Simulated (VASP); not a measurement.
# Mo: interstitial H from one void to a neighbouring one, part 5 of 5

How hard is this move in Mo: interstitial H from one void to a neighbouring one? Both ends are relaxed first, then a band of images between them.

VASP 6.6.1, plane waves and PAW; the level of theory is named at each step.

So far. Step 3 (Relax the start): The run ended after 9 ionic steps, 0.751 eV below its first step, once the forces on the free atoms met EDIFFG = -0.05. Step 4 (Relax the end): The run ended after 9 ionic steps, 0.708 eV below its first step, once the forces on the free atoms met EDIFFG = -0.05.

### 5. Nudged elastic band (continued)

Level of this step: PBEsol; plane waves and PAW (Mo, H) (VASP).

From OUTCAR (step 5):

```text
   NELECT =     325.0000    total number of electrons

  tangential force (eV/A)        -0.447980
  left and right image   0.289365  0.287700 A

  tangential force (eV/A)        -0.441969
  left and right image   0.291203  0.289565 A

 E-fermi :   7.1600

 k-point     1 :       0.2500    0.2500    0.2500
  band No.  band energies     occupation
    ...
    160       7.0139      2.04450
    161       7.0766      1.79829
    162       7.0832      1.75347
    163       7.1839      0.73387
    164       7.2064      0.50351
    165       7.2133      0.43825
    166       7.3035     -0.04005
    167       7.3279     -0.06701
    168       7.3562     -0.06902
    169       7.3862     -0.05456
    ...

 POSITION                                       TOTAL-FORCE (eV/Angst)
 -----------------------------------------------------------------------------------
      9.36504      9.31241      9.28213         0.000493      0.039432     -0.003234
      3.12806      9.35942      9.35079        -0.003677      0.004644     -0.017592
      6.23775      9.35927      9.35085         0.005388      0.006556     -0.018206
      0.00139      3.12369      9.34495        -0.000759      0.028709     -0.024198
      9.36476      9.35413      3.11340         0.001286     -0.034965      0.080543
      1.67554      1.60396      1.56211        -0.045649      0.018830     -0.021266
      3.13505      3.13042      9.35244        -0.007002     -0.001491     -0.006049
      3.12984      9.36322      3.11854        -0.006184      0.010027     -0.023320
      4.68314      1.56835      1.55831        -0.000211      0.018867      0.000990
      6.23237      3.13026      9.35240         0.005007     -0.000383     -0.007883
      6.23531      9.36301      3.11854         0.008524      0.010649     -0.023128
      7.69082      1.60364      1.56228         0.046844      0.018197     -0.022249
      0.00161      6.22809      9.35255        -0.002510      0.022356     -0.015248
      0.00110      3.13765      3.12383        -0.000775      0.004508     -0.012945
      1.56316      4.69205      1.55514        -0.003281      0.010485      0.001114
      3.12090      6.24162      9.35411        -0.001174      0.002571     -0.012349
      9.36463      9.35555      6.21354         0.002449     -0.004474      0.014831
      1.56377      1.56206      4.67613         0.006864      0.009052     -0.001477
      3.13469      3.13389      3.12498        -0.010380      0.002540     -0.019133
      4.68374      4.69164      1.55903        -0.000264      0.007763      0.005801
      6.24694      6.24148      9.35416        -0.004250      0.003649     -0.011872
      3.11860      9.35940      6.23315         0.004103      0.001031     -0.020360
      4.68243      1.56111      4.68131         0.003084      0.016689     -0.006411
      6.23187      3.13357      3.12495         0.007395      0.005156     -0.019436
[...]
-----------------------------------------------------------------------------------
    total drift:                                0.007538     -0.001742     -0.053909

  FREE ENERGIE OF THE ION-ELECTRON SYSTEM (eV)
  ---------------------------------------------------
  free  energy   TOTEN  =      -639.4667536741 eV

  energy  without entropy=     -639.4581087022  energy(sigma->0) =     -639.46387202

  tangential force (eV/A)        -0.436073
  left and right image   0.294384  0.292634 A

[... 6 parts as in an earlier step ...]

[... 6 further parts left out ...]
```

The path, image by image:

```tsv
image	path (A)	energy (eV)	H55: x, y, z (Å)
0	0.000	0.0000	9.364, 0.781, 1.566
1	0.294	0.0745	9.366, 1.002, 1.417
2	0.587	0.1657	9.365, 1.209, 1.217
3	0.879	0.0825	9.365, 1.409, 1.011
4	1.173	0.0011	9.363, 1.561, 0.791
```

Numbers from this step:

```
electronic cycles                              : 54
path length (all atoms, rigid shifts included) : 1.173 Å
barrier                                        : 0.1657 eV
barrier in the reverse direction               : 0.1645 eV
barrier from a spline through the images       : 0.1657 eV
reaction energy                                : 0.001148 eV
```

What the program prints for this run, and its count of cycles, belong to image 1; the force that counts for the threshold is the band's, across the path.

### 6. Summary of results

```yaml
hop: interstitial H from one void to a neighbouring one
barrier: 0.166 eV
barrier_in_the_reverse_direction: 0.165 eV
barrier_from_a_spline_through_the_images: 0.166 eV
reaction_energy: 0.00115 eV
path_length_all_atoms_rigid_shifts_included: 1.17 Å
```

In words: The barrier is 0.17 eV forwards and 0.16 eV backwards. With an attempt frequency of 10¹³ per second, taken as a typical value, this barrier gives about 10^10 hops a second at 300 K. Both ends are alike and an image sits at the midpoint, which is the saddle if the path is symmetric. The band met its force threshold after 7 steps. Cell and mesh are small and were not tested. The band started on a straight line, so other routes may lie lower.

Wall times in the study that this comes from, which may hold more runs than are used here (VASP, PBEsol), all on 6 MPI ranks of AMD EPYC 9R45 (Zen 5), shared host:

| run | formula | atoms | k-mesh | cutoff | runs | wall time |
| --- | --- | --- | --- | --- | --- | --- |
| cell relaxation | Mo | 1 | 15×15×15 | 350 eV | 1 | 3.6 s |
| relaxation of atoms | Mo54H | 55 | 2×2×2 | 280 eV | 2 | 3.2 to 3.9 min each |
| nudged elastic band | Mo54H | 55 | 2×2×2 | 280 eV | 1 | 6.4 min |

[Lines on the potential files, build, host, timing and source positions are cut from VASP's logs without a mark.]

[Logs are printed without paths, hosts, clocks, repeated set-up lines and the standing remarks that a program may print on its own settings, such as how far it seeks lower states.]

[Hosts, paths, dates, database ids (printed as entryN), source tags and the programs' standing remarks are cut or masked in the printed files.]

[Runs that stopped without an error message from VASP are left out.]
